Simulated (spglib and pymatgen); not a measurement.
Simulated powder pattern, Fe Kα, λ = 1.93735 Å (kinematic, ideal powder, no thermal factors, no anomalous dispersion; the 14 strongest lines at most, above 1 %, up to 2θ = 90°):

```json
[
 {"2θ (°)": "47.13", "I/Imax (%)": "14"},
 {"2θ (°)": "47.96", "I/Imax (%)": "30"},
 {"2θ (°)": "49.43", "I/Imax (%)": "65"},
 {"2θ (°)": "50.07", "I/Imax (%)": "67"},
 {"2θ (°)": "50.23", "I/Imax (%)": "29"},
 {"2θ (°)": "53.08", "I/Imax (%)": "100"},
 {"2θ (°)": "53.84", "I/Imax (%)": "18"},
 {"2θ (°)": "57.92", "I/Imax (%)": "41"},
 {"2θ (°)": "58.64", "I/Imax (%)": "19"},
 {"2θ (°)": "64.48", "I/Imax (%)": "12"},
 {"2θ (°)": "78.93", "I/Imax (%)": "7.2"},
 {"2θ (°)": "85.33", "I/Imax (%)": "15"},
 {"2θ (°)": "86.93", "I/Imax (%)": "14"},
 {"2θ (°)": "87.17", "I/Imax (%)": "24"}
]
```

Pick the candidate that matches the pattern.
A. SiRh, Pnma (No. 62), a = 5.5485 Å, b = 3.0880 Å, c = 6.3882 Å, α = β = γ = 90.00°
B. SiRh, P2₁3 (No. 198), a = b = c = 4.6861 Å, α = β = γ = 90.00°
C. NbRh, Pmma (No. 51), a = 13.7348 Å, b = 2.8586 Å, c = 4.8399 Å, α = β = γ = 90.00°
D. GeRh, Pnma (No. 62), a = 5.6727 Å, b = 3.2939 Å, c = 6.4575 Å, α = β = γ = 90.00°

C, NbRh, Pmma (No. 51), a = 13.7348 Å, b = 2.8586 Å, c = 4.8399 Å, α = β = γ = 90.00°

Other candidates: SiRh, DFT-relaxed, Materials Project mp-818; GeRh, DFT-relaxed, Materials Project mp-22239; SiRh, DFT-relaxed, Materials Project mp-1483.

Coordinates from mp-1102348 of the Materials Project (computed, not measured). Worked out with spglib and pymatgen to 0.01 Å.
